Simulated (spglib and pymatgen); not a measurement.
Space group Fmmm (No. 69); a = 3.1695 Å, b = 4.1410 Å, c = 12.6429 Å, α = 90.00°, β = 90.00°, γ = 90.00°

```tsv
atom	site	symmetry	x	y	z
Al	4a	mmm	0.0000	0.0000	0.0000
V	8i	mm2	0.0000	0.0000	0.3302
```

In the conventional cell, repeated periodically, the V atom at (0.0000, 0.0000, 0.3302) of the first cell is replaced by Sc; no atom relaxes.

Problem. Which space group has the crystal after this change?

Solution. Orthorhombic, point group mm2 (order 4, from 8), Pearson symbol oP12. Geometry alone; nothing is said of energy. Sites in one of the equivalent settings:

Space group Pmm2 (No. 25); a = 3.1695 Å, b = 4.1410 Å, c = 12.6429 Å, α = β = γ = 90.00°

| atom | site | symmetry | x | y | z |
|---|---|---|---|---|---|
| Al | 1a | mm2 | 0.0000 | 0.0000 | 0.0000 |
| Sc | 1a | mm2 | 0.0000 | 0.0000 | 0.3302 |
| V | 1c | mm2 | 0.5000 | 0.0000 | 0.1698 |
| Al | 1b | mm2 | 0.0000 | 0.5000 | 0.5000 |
| V | 1b | mm2 | 0.0000 | 0.5000 | 0.8302 |
| V | 1d | mm2 | 0.5000 | 0.5000 | 0.6698 |
| Al | 1c | mm2 | 0.5000 | 0.0000 | 0.5000 |
| V | 1c | mm2 | 0.5000 | 0.0000 | 0.8302 |
| V | 1a | mm2 | 0.0000 | 0.0000 | 0.6698 |
| Al | 1d | mm2 | 0.5000 | 0.5000 | 0.0000 |
| V | 1d | mm2 | 0.5000 | 0.5000 | 0.3302 |
| V | 1b | mm2 | 0.0000 | 0.5000 | 0.1698 |

Coordinates from mp-1228006 of the Materials Project (computed, not measured). (spglib and pymatgen; tolerance 0.01 Å.)
